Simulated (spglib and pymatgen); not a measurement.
Total pair distribution g(r) of the ideal crystal, all pairs weighted alike, broadened by a Gaussian of σ = 0.08 Å:

(r (Å), g(r)): (1.6, 0.00); (1.7, 0.03); (1.8, 0.61); (1.9, 2.23); (2.0, 1.73); (2.1, 0.28); (2.2, 0.01); (2.3, 0.00); (2.4, 0.02); (2.5, 0.36); (2.6, 1.74); (2.7, 3.09); (2.8, 1.98); (2.9, 0.33); (3.0, 0.04); (3.1, 0.56); (3.2, 2.79); (3.3, 2.89); (3.4, 0.63); (3.5, 0.05); (3.6, 0.37); (3.7, 1.27); (3.8, 1.26); (3.9, 1.57); (4.0, 1.48); (4.1, 0.36); (4.2, 0.02); (4.3, 0.00); (4.4, 0.09); (4.5, 0.79); (4.6, 1.63); (4.7, 0.84); (4.8, 0.26); (4.9, 1.01); (5.0, 1.38); (5.1, 0.54); (5.2, 1.29); (5.3, 2.67); (5.4, 1.35); (5.5, 0.80); (5.6, 2.19); (5.7, 1.58); (5.8, 0.75); (5.9, 1.06); (6.0, 0.44)

Question: Pick the candidate that matches the pair distribution.
A. Cs2KGaF6, Fm-3m (No. 225), a = b = c = 9.1572 Å, α = β = γ = 90.00°
B. K2LiGaF6, Fm-3m (No. 225), a = b = c = 8.1084 Å, α = β = γ = 90.00°
C. Cs2KAsF6, Fm-3m (No. 225), a = b = c = 9.4111 Å, α = β = γ = 90.00°
D. K2NaGaF6, Fm-3m (No. 225), a = b = c = 8.4046 Å, α = β = γ = 90.00°

Answer: A, Cs2KGaF6, Fm-3m (No. 225), a = b = c = 9.1572 Å, α = β = γ = 90.00°

Other candidates: K2LiGaF6, DFT-relaxed, Materials Project mp-1111112; K2NaGaF6, DFT-relaxed, Materials Project mp-1111106; Cs2KAsF6, DFT-relaxed, Materials Project mp-1113137.

Coordinates from mp-989531 of the Materials Project (computed, not measured). (spglib and pymatgen; tolerance 0.01 Å.)
